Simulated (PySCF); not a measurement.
Gas-phase reaction: 2 C2H5F ⇌ CH3CHF2 + 2 CH3

Energies from PySCF (xtb for GFN2), thermal terms from the rigid-rotor harmonic-oscillator model, ideal gas at 1 bar. † marks an energy on the PBE0/def2-TZVP geometry and frequencies; other levels use their own. CCSD(T) freezes the core. 6-31G* has spherical d functions here. Open shells (unrestricted): CH3 (multiplicity 2); the rest are closed-shell singlets. GFN2 has no spin-polarisation term. B3LYP is the form with VWN-RPA correlation. CCSD(T) isn't extrapolated to the basis-set limit.

| level | ΔH°(298 K), kJ |
|---|---|
| B3LYP/6-31G* | 320 |
| CCSD(T)/def2-SVP† | … |
| GFN2-xTB | … |
| ωB97M-V/def2-TZVP† | 336 |
| ωB97X-V/def2-TZVP† | 340 |

Problem. Complete the blanks.

Solution. 
- CCSD(T)/def2-SVP†, ΔH°(298 K), kJ: 320
- GFN2-xTB, ΔH°(298 K), kJ: 507
